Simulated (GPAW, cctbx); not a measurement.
# By hand: from a DFT structure factor to an extinction distance in TiTe

TiTe, P6_3/mmc (no. 194), a = 3.6991 Å, b = 3.6991 Å, c = 7.2176 Å, α = 90.00°, β = 90.00°, γ = 120.00°.

| atom | mult. | x | y | z |
| --- | --- | --- | --- | --- |
| Te1 | 2 | 1/3 | 2/3 | 1/4 |
| Ti1 | 2 | 0 | 0 | 0 |

The structure was built from the NiAs structure type, with a starting volume within about 10 % of a database entry's, and then relaxed; it need not be the stable form.

A DFT run (GPAW, PBE, 450 eV, 7×7×3 k-points (along the axes of the calculation cell), Fermi–Dirac width 0.1 eV) gives the static X-ray structure factor of 100 as 9.536 e for the conventional cell; superposed free atoms give 9.661 e. **Problem.** Find the Fourier component V of the crystal potential and the two-beam extinction distance at 120 kV in both cases.

### 1. Geometry

The cell volume is Ω = 85.53 Å³ and d(100) = 3.2035 Å, so g = 1/d = 0.3122 Å⁻¹.

### 2. The nuclei

Electrons feel nuclei as well as electrons, so the nuclear charges are summed with the same phases.

Phase sums Σ exp(2πi h·x), turned so that the total is real and positive: Te +1.000, Ti -2.000. Then F_Z = 52 × (+1.000) + 22 × (-2.000) = 8.00 e. The electron term has the same sign for this reflection.

### 3. Mott–Bethe

Poisson's equation, term by term, gives V = (e/4πε₀)(F_Z − F)/(πΩg²), with e/4πε₀ = 14.3996 V Å.

The prefactor is 14.3996 × 3.2035²/(π × 85.53) = 0.54998 V per electron. Free atoms: (8.00 − 9.661) × 0.54998 = -0.914 V. Crystal: (8.00 − 9.536) × 0.54998 = -0.845 V. F changes by -1.29 % and V by -7.5 %: the same 0.12 e is measured against F_Z − F = -1.7 e in place of F = 9.7 e.

### 4. Extinction distance

In the two-beam case ξ = 1/(λU) with U = 2γm₀eV/h², that is ξ = 150.41 V Å²/(γλV).

At 120 kV, λ = 0.03349 Å and γ = 1.2348. Free atoms: ξ = 3981 Å. Crystal: ξ = 4305 Å. The thickness fringes go as sin²(πt/ξ), so the two patterns slip by a quarter of a period when t|1/ξ₁ − 1/ξ₀| = 1/4, at t ≈ 1323 nm, thicker than usual samples. Thermal motion, absorption and many-beam coupling, left out here, change a real pattern.

### 5. Answer

V(100) is -0.84 V against -0.91 V, and ξ is 4305 against 3981 Å. Limits: static atoms, two beams.

Wall times of the underlying runs (TiTe), on shared hosts:

| program | run | level | atoms | k-mesh | cutoff | hardware | wall time |
| --- | --- | --- | --- | --- | --- | --- | --- |
| GPAW | relaxation | PBE | 4 | 5×5×3 | 570 eV | 4 MPI ranks of Arm Neoverse N1 | 91 s |
| GPAW | SCF and density | PBE | 4 | 7×7×3 | 450 eV | 4 MPI ranks of Arm Neoverse N1 | 16 s |
| cctbx | structure factors | – | – | – | – | 1 thread of Arm Neoverse N1 | 0.48 s |

Each time is that of one step. Some steps read the files of earlier runs, which need not all be listed here.
